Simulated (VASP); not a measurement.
# A VASP study of Ni2N (PBEsol + D3(BJ) + U): structure first, properties next, part 5 of 8

Aim: relax Ni2N, then compute properties on the relaxed cell. The cell is invented: other elements were put on sites of a known structure type. It may not be a known or stable phase.

VASP 6.6.1, plane waves and PAW; the level of theory is named at each step.

Still holding for the runs below: The magnetic state follows from one typed start and may not be the lowest.

So far. Step 5 (Band structure (PBEsol + D3(BJ) + U)): There is no gap at this level. Step 5 (Band structure (PBEsol + D3(BJ) + U)): Of the bands kept, 1 crosses the Fermi level on this path. The relaxed cell has a = 2.746, c = 3.938 Å (conventional setting).

## (6) Total and projected DOS (PBEsol + D3(BJ) + U)

Level of this step: PBEsol with D3(BJ), DFT+U (Ni d 4.5 eV), spin-polarised from an antiferromagnetic start; plane waves and PAW (Ni, N); invented cell (VASP).

A density of states needs more k-points than a total energy; ISMEAR = -5 takes tetrahedra, and LORBIT projects the states on the PAW spheres. The mesh is finer than in the run before.

INCAR reads:

```
SYSTEM = Ni2N
PREC = Accurate
ENCUT = 520
EDIFF = 1E-06
NELM = 100
ISMEAR = -5
SIGMA = 0.05
LREAL = .FALSE.
ALGO = Normal
GGA = PS
IVDW = 12
ISPIN = 2
MAGMOM = 0.539 -0.539 0
LDAU = .TRUE.
LDAUTYPE = 2
LDAUL = 2 -1
LDAUU = 4.5 0
LDAUJ = 0 0
LDAUPRINT = 1
LASPH = .TRUE.
LMAXMIX = 4
LORBIT = 11
LWAVE = .FALSE.
LCHARG = .FALSE.
NEDOS = 2001
```

POSCAR reads:

```
Ni2N
1.0
    2.7464493590      0.0000000000      0.0000000000
   -1.3732246795      2.3784949187      0.0000000000
    0.0000000000      0.0000000000      3.9377165014
Ni N
2 1
Direct
    0.6666666700      0.3333333300      0.7423674599
    0.3333333300      0.6666666700      0.2576325401
    0.0000000000      0.0000000000      0.0000000000
```

KPOINTS reads:

```
Automatic mesh
0
Gamma
12 12 7
0 0 0
```

PAW data sets: Ni and N (PBE family, release 64).

Launch:

```
> mpirun -np 1 vasp_std
```

The log of the run:

```text
[... set-up lines as in an earlier step ...]
 entering main loop
       N       E                     dE             d eps       ncg     rms          rms(c)
DAV:   1     0.133464629840E+03    0.13346E+03   -0.12413E+04  7232   0.219E+03
DAV:   2    -0.818188136393E+01   -0.14165E+03   -0.13785E+03  7632   0.331E+02
DAV:   3    -0.173514334667E+02   -0.91696E+01   -0.90329E+01  7544   0.104E+02
DAV:   4    -0.175495394780E+02   -0.19811E+00   -0.19788E+00  8488   0.152E+01
DAV:   5    -0.175531529502E+02   -0.36135E-02   -0.36130E-02  8152   0.184E+00    0.250E+01
DAV:   6    -0.170876702406E+02    0.46548E+00   -0.28921E+01  9232   0.120E+02    0.160E+01
DAV:   7    -0.150671822026E+02    0.20205E+01   -0.12006E+01  8912   0.785E+01    0.833E+00
DAV:   8    -0.151215005374E+02   -0.54318E-01   -0.80335E-01  9744   0.134E+01    0.319E+00
DAV:   9    -0.151274079305E+02   -0.59074E-02   -0.87484E-02 11296   0.469E+00    0.894E-01
DAV:  10    -0.151336610810E+02   -0.62532E-02   -0.31817E-02 11312   0.309E+00    0.443E-01
DAV:  11    -0.151373671819E+02   -0.37061E-02   -0.23193E-02 12232   0.252E+00    0.202E-01
DAV:  12    -0.151388382168E+02   -0.14710E-02   -0.16544E-02 12288   0.224E+00    0.852E-02
DAV:  13    -0.151390713342E+02   -0.23312E-03   -0.21647E-03 11040   0.695E-01    0.454E-02
DAV:  14    -0.151391340972E+02   -0.62763E-04   -0.77817E-04 12872   0.500E-01    0.150E-02
DAV:  15    -0.151391427915E+02   -0.86943E-05   -0.56952E-05 10000   0.894E-02    0.713E-03
DAV:  16    -0.151391429228E+02   -0.13129E-06   -0.31896E-06  5560   0.426E-02
   1 F= -.16133303E+02 E0= -.16133303E+02  d E =0.000000E+00  mag=     0.0000
 -----------------------------------------------------------------------------
|                                                                             |
|           W    W    AA    RRRRR   N    N  II  N    N   GGGG   !!!           |
|           W    W   A  A   R    R  NN   N  II  NN   N  G    G  !!!           |
|           W    W  A    A  R    R  N N  N  II  N N  N  G       !!!           |
|           W WW W  AAAAAA  RRRRR   N  N N  II  N  N N  G  GGG   !            |
|           WW  WW  A    A  R   R   N   NN  II  N   NN  G    G                |
|           W    W  A    A  R    R  N    N  II  N    N   GGGG   !!!           |
|                                                                             |
|     Tetrahedron method does not include variations of the Fermi             |
|     occupations, so forces and stress will be inaccurate. We suggest        |
|     using a different smearing scheme ISMEAR = 1 or 2 for metals in         |
|     relaxations.                                                            |
|                                                                             |
 -----------------------------------------------------------------------------
```

Wall time 1.8 min (1 MPI rank of AMD EPYC 7R43, shared host); peak memory 0.18 GiB.

Parts of OUTCAR (step 6):

```text
   k-points           NKPTS =    112   k-points in BZ     NKDIM =    112   number of bands    NBANDS=     16

   NELECT =      25.0000    total number of electrons

atom =   1  type =  1  l = 2

 onsite density matrix

spin component  1

  0.9292 -0.0000 -0.0000  0.0434  0.0000
 -0.0000  0.9037  0.0000  0.0000  0.0434
 -0.0000  0.0000  0.9404  0.0000  0.0000
  0.0434  0.0000  0.0000  0.9037 -0.0000
  0.0000  0.0434  0.0000 -0.0000  0.9292

spin component  2

  0.8001 -0.0000 -0.0000  0.1620 -0.0000
 -0.0000  0.7724  0.0000  0.0000  0.1620
 -0.0000  0.0000  0.9369 -0.0000  0.0000
  0.1620  0.0000 -0.0000  0.7724  0.0000
 -0.0000  0.1620  0.0000  0.0000  0.8001

 occupancies and eigenvectors

  o =  0.6237  v =  0.0000  0.0000  0.0000  0.0000  0.0000  0.6763  0.0000  0.0000 -0.7366  0.0000      0.0000  0.0000  0.0000  0.0000  0.0000  0.0000  0.0000  0.0000  0.0000  0.0000
  o =  0.6237  v =  0.0000  0.0000  0.0000  0.0000  0.0000  0.0000  0.7366  0.0000 -0.0000 -0.6763      0.0000  0.0000  0.0000  0.0000  0.0000  0.0000  0.0000  0.0000  0.0000  0.0000
  o =  0.8712  v =  0.5994  0.0000  0.0000 -0.8005 -0.0000  0.0000  0.0000  0.0000  0.0000  0.0000      0.0000  0.0000  0.0000  0.0000  0.0000  0.0000  0.0000  0.0000  0.0000  0.0000
  o =  0.8712  v =  0.0000  0.8005  0.0000  0.0000 -0.5994  0.0000  0.0000  0.0000  0.0000  0.0000      0.0000  0.0000  0.0000  0.0000  0.0000  0.0000  0.0000  0.0000  0.0000  0.0000
  o =  0.9369  v =  0.0000  0.0000  0.0000  0.0000  0.0000  0.0000 -0.0000  1.0000 -0.0000 -0.0000      0.0000  0.0000  0.0000  0.0000  0.0000  0.0000  0.0000  0.0000  0.0000  0.0000
  o =  0.9404  v =  0.0000 -0.0000  1.0000  0.0000 -0.0000  0.0000  0.0000  0.0000  0.0000  0.0000      0.0000  0.0000  0.0000  0.0000  0.0000  0.0000  0.0000  0.0000  0.0000  0.0000
  o =  0.9488  v =  0.0000  0.0000  0.0000  0.0000  0.0000 -0.7366  0.0000  0.0000 -0.6763  0.0000      0.0000  0.0000  0.0000  0.0000  0.0000  0.0000  0.0000  0.0000  0.0000  0.0000
  o =  0.9488  v =  0.0000  0.0000  0.0000  0.0000  0.0000  0.0000 -0.6763 -0.0000 -0.0000 -0.7366      0.0000  0.0000  0.0000  0.0000  0.0000  0.0000  0.0000  0.0000  0.0000  0.0000
  o =  0.9617  v = -0.8005  0.0000  0.0000 -0.5994 -0.0000  0.0000  0.0000  0.0000  0.0000  0.0000      0.0000  0.0000  0.0000  0.0000  0.0000  0.0000  0.0000  0.0000  0.0000  0.0000
  o =  0.9617  v =  0.0000  0.5994  0.0000  0.0000  0.8005  0.0000  0.0000  0.0000  0.0000  0.0000      0.0000  0.0000  0.0000  0.0000  0.0000  0.0000  0.0000  0.0000  0.0000  0.0000

atom =   2  type =  1  l = 2

 onsite density matrix

spin component  1

  0.8001 -0.0000 -0.0000  0.1620 -0.0000
 -0.0000  0.7724  0.0000  0.0000  0.1620
 -0.0000  0.0000  0.9369  0.0000  0.0000
  0.1620  0.0000  0.0000  0.7724  0.0000
 -0.0000  0.1620  0.0000  0.0000  0.8001

spin component  2

  0.9292  0.0000 -0.0000  0.0434  0.0000
  0.0000  0.9037  0.0000  0.0000  0.0434
 -0.0000  0.0000  0.9404  0.0000  0.0000
  0.0434  0.0000  0.0000  0.9037 -0.0000
  0.0000  0.0434  0.0000 -0.0000  0.9292

 occupancies and eigenvectors

  o =  0.6237  v =  0.6763  0.0000  0.0000 -0.7366  0.0000  0.0000  0.0000  0.0000  0.0000  0.0000      0.0000  0.0000  0.0000  0.0000  0.0000  0.0000  0.0000  0.0000  0.0000  0.0000
  o =  0.6237  v =  0.0000  0.7366  0.0000 -0.0000 -0.6763  0.0000  0.0000  0.0000  0.0000  0.0000      0.0000  0.0000  0.0000  0.0000  0.0000  0.0000  0.0000  0.0000  0.0000  0.0000
  o =  0.8712  v =  0.0000  0.0000  0.0000  0.0000  0.0000 -0.5994  0.0000 -0.0000  0.8005  0.0000      0.0000  0.0000  0.0000  0.0000  0.0000  0.0000  0.0000  0.0000  0.0000  0.0000
  o =  0.8712  v =  0.0000  0.0000  0.0000  0.0000  0.0000  0.0000 -0.8005 -0.0000 -0.0000  0.5994      0.0000  0.0000  0.0000  0.0000  0.0000  0.0000  0.0000  0.0000  0.0000  0.0000
  o =  0.9369  v =  0.0000 -0.0000  1.0000 -0.0000 -0.0000  0.0000  0.0000  0.0000  0.0000  0.0000      0.0000  0.0000  0.0000  0.0000  0.0000  0.0000  0.0000  0.0000  0.0000  0.0000
  o =  0.9404  v =  0.0000  0.0000  0.0000  0.0000  0.0000  0.0000 -0.0000  1.0000  0.0000 -0.0000      0.0000  0.0000  0.0000  0.0000  0.0000  0.0000  0.0000  0.0000  0.0000  0.0000
  o =  0.9488  v = -0.7366  0.0000  0.0000 -0.6763  0.0000  0.0000  0.0000  0.0000  0.0000  0.0000      0.0000  0.0000  0.0000  0.0000  0.0000  0.0000  0.0000  0.0000  0.0000  0.0000
  o =  0.9488  v =  0.0000 -0.6763 -0.0000 -0.0000 -0.7366  0.0000  0.0000  0.0000  0.0000  0.0000      0.0000  0.0000  0.0000  0.0000  0.0000  0.0000  0.0000  0.0000  0.0000  0.0000
  o =  0.9617  v =  0.0000  0.0000  0.0000  0.0000  0.0000 -0.8005  0.0000  0.0000 -0.5994 -0.0000      0.0000  0.0000  0.0000  0.0000  0.0000  0.0000  0.0000  0.0000  0.0000  0.0000
  o =  0.9617  v =  0.0000  0.0000  0.0000  0.0000  0.0000  0.0000  0.5994  0.0000 -0.0000  0.8005      0.0000  0.0000  0.0000  0.0000  0.0000  0.0000  0.0000  0.0000  0.0000  0.0000

 E-fermi :   9.9418

 spin component 1
 k-point     1 :       0.0000    0.0000    0.0000
  band No.  band energies     occupation
    ...
      9       6.9968      1.00000
     10       6.9968      1.00000
     11       7.5318      1.00000
     12       7.5318      1.00000
     13       9.2746      1.09047
     14      12.5925      0.00000
     15      12.5925      0.00000
     16      19.3077      0.00000

 k-point     2 :       0.0833    0.0000    0.0000
  band No.  band energies     occupation
    ...
      9       7.0021      1.00000
     10       7.0236      1.00000
     11       7.6515      1.00000
     12       7.9142      1.00000
     13       9.3988      1.09565
     14      12.3151      0.00000
     15      12.5032      0.00000
     16      19.7332      0.00000

 Edisp (eV)   -0.99416

  Total       0.02002     0.02002    -0.13808     0.00000     0.00000     0.00000
  in kB       1.24693     1.24693    -8.60045     0.00000     0.00000     0.00000
  external pressure =       -2.04 kB  Pullay stress =        0.00 kB

 POSITION                                       TOTAL-FORCE (eV/Angst)
 -----------------------------------------------------------------------------------
      1.37322      0.79283      2.92323         0.000000      0.000000      0.025041
     -0.00000      1.58566      1.01448        -0.000000      0.000000     -0.025041
      0.00000      0.00000      0.00000         0.000000      0.000000      0.000000
 -----------------------------------------------------------------------------------
    total drift:                                0.000000      0.000000     -0.000000

  FREE ENERGIE OF THE ION-ELECTRON SYSTEM (eV)
  ---------------------------------------------------
  free  energy   TOTEN  =       -16.1333031990 eV

  energy  without entropy=      -16.1333031990  energy(sigma->0) =      -16.13330320

 magnetization (x)
# of ion       s       p       d       tot
------------------------------------------
    1        0.002   0.007   0.525   0.534
    2       -0.002  -0.007  -0.525  -0.534
    3        0.000   0.000   0.000   0.000
--------------------------------------------------
tot          0.000   0.000   0.000   0.000

[... 6 parts as in an earlier step ...]

[... 10 further parts left out ...]
```

With tetrahedra the forces and stress of a metal are not exact derivatives of the energy.

Numbers from this step:

| Item | Value |
| --- | --- |
| irreducible k-points | 112 |
| free energy (TOTEN) | -16.13 eV |
| Fermi energy | 9.942 eV |
| pressure | -0.2036 GPa |
| DOS at the Fermi level | 1.365 states/eV/cell |

The density of states has structure finer than the step of the table below, so its rows give means over 0.5 eV, whole bins alone (the curve runs from -12.0 to 5.09 eV). Peaks (eV: height): total -6.20: 5.53, -4.39: 4.71, -3.87: 5.46, -3.24: 7.65, -2.48: 11.0, -2.07: 9.76, -1.80: 6.94; Ni d -6.20: 2.90, -4.39: 4.04, -3.87: 4.72, -3.24: 6.19, -2.48: 10.1, -2.07: 9.11, -1.80: 6.30; N p -8.15: 0.717, -6.51: 1.21, -6.20: 1.75, -2.48: 0.325, 0.93: 0.573.

States under -12.0 eV and over 5.1 eV are left out; both spin channels agree and are summed. Table of density of states by energy, zero at the Fermi level; means over each step; values in states/eV/cell:

```tsv
energy (eV)	total	Ni d	N p
-9.5	0	0	0
-9.0	0.0724	0.0143	0.0200
-8.5	1.45	0.373	0.429
-8.0	1.94	0.590	0.562
-7.5	0.674	0.241	0.191
-7.0	2.06	0.826	0.622
-6.5	3.04	1.41	0.943
-6.0	2.75	1.52	0.855
-5.5	0.0161	0.0140	2.3e-4
-5.0	0.881	0.768	0.0151
-4.5	3.02	2.59	0.0393
-4.0	3.82	3.22	0.0599
-3.5	3.88	3.28	0.0603
-3.0	3.88	3.39	0.0515
-2.5	5.38	5.06	0.107
-2.0	6.08	5.61	0.213
-1.5	3.06	2.59	0.181
-1.0	1.62	1.18	0.161
-0.5	1.50	0.973	0.230
0.0	1.51	0.926	0.269
0.5	0.795	0.452	0.169
1.0	2.00	1.33	0.349
1.5	1.50	0.906	0.347
2.0	1.31	0.725	0.351
2.5	0.756	0.379	0.197
3.0	0.441	0.183	0.0815
3.5	0.689	0.270	0.0959
4.0	0.885	0.336	0.115
4.5	0.579	0.204	0.0530
```

The finer mesh and the other smearing move the Fermi level by +0.01 eV from the 8×8×5 run, a small shift, which tests the Fermi level alone. Of the states within 0.3 eV of the Fermi level, the largest shares in the PAW spheres are Ni d 61 % and N p 18 %. The rest lies in smaller channels or between the spheres.

(Part 5 of 8 ends here.)

[Lines on the potential files, build, host, timing and source positions are cut from VASP's logs without a mark.]

[Logs are printed without paths, hosts, clocks, repeated set-up lines and the standing remarks that a program may print on its own settings, such as how far it seeks lower states.]

[Hosts, paths, dates, database ids (printed as entryN), source tags and the programs' standing remarks are cut or masked in the printed files.]

[A measured line is paired with the nearest computed mode of its activity, which favours agreement.]

[In band tables of VASP the shares of atoms and orbitals are scaled to a sum of 1 inside the atoms' spheres.]
